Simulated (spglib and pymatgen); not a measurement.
Space group Amm2 (No. 38); a = 4.055 Å, b = 3.988 Å, c = 21.437 Å, α = β = γ = 90.00°

```json
[
 {"atom": "Ho", "site": "2a", "symmetry": "mm2", "x": "0.0000", "y": "0.0000", "z": "0.3388"},
 {"atom": "Ho", "site": "2a", "symmetry": "mm2", "x": "0.0000", "y": "0.0000", "z": "0.0026"},
 {"atom": "Ni", "site": "2b", "symmetry": "mm2", "x": "0.5000", "y": "0.5000", "z": "0.2815"},
 {"atom": "Ge", "site": "2a", "symmetry": "mm2", "x": "0.0000", "y": "0.0000", "z": "0.7244"},
 {"atom": "Ge", "site": "2b", "symmetry": "mm2", "x": "0.5000", "y": "0.5000", "z": "0.7236"},
 {"atom": "Ge", "site": "2b", "symmetry": "mm2", "x": "0.5000", "y": "0.5000", "z": "0.6062"},
 {"atom": "Ge", "site": "2a", "symmetry": "mm2", "x": "0.0000", "y": "0.0000", "z": "0.6076"},
 {"atom": "Ge", "site": "2b", "symmetry": "mm2", "x": "0.5000", "y": "0.5000", "z": "0.9643"},
 {"atom": "Ge", "site": "2b", "symmetry": "mm2", "x": "0.5000", "y": "0.5000", "z": "0.3889"}
]
```

The cell is strained by -3 % along [110]; perpendicular directions and fractional coordinates are kept.

Which space group has the crystal after this change?

Monoclinic, point group 2 (order 2, from 4), Pearson symbol mS18. (No energy is implied.) Sites in one of the equivalent settings:

Space group C2 (No. 5); a = 3.9297 Å, b = 21.4365 Å, c = 3.9935 Å, α = γ = 90.00°, β = 91.74°

| atom | site | symmetry | x | y | z |
|---|---|---|---|---|---|
| Ho | 2a | 2 | 0.0000 | 0.3388 | 0.0000 |
| Ho | 2a | 2 | 0.0000 | 0.0026 | 0.0000 |
| Ni | 2b | 2 | 0.5000 | 0.2815 | 0.5000 |
| Ge | 2a | 2 | 0.0000 | 0.7244 | 0.0000 |
| Ge | 2b | 2 | 0.5000 | 0.7236 | 0.5000 |
| Ge | 2b | 2 | 0.5000 | 0.6062 | 0.5000 |
| Ge | 2a | 2 | 0.0000 | 0.6076 | 0.0000 |
| Ge | 2b | 2 | 0.5000 | 0.9643 | 0.5000 |
| Ge | 2b | 2 | 0.5000 | 0.3889 | 0.5000 |

Structure: Materials Project mp-12987, relaxed with DFT. (spglib and pymatgen; tolerance 0.01 Å.)
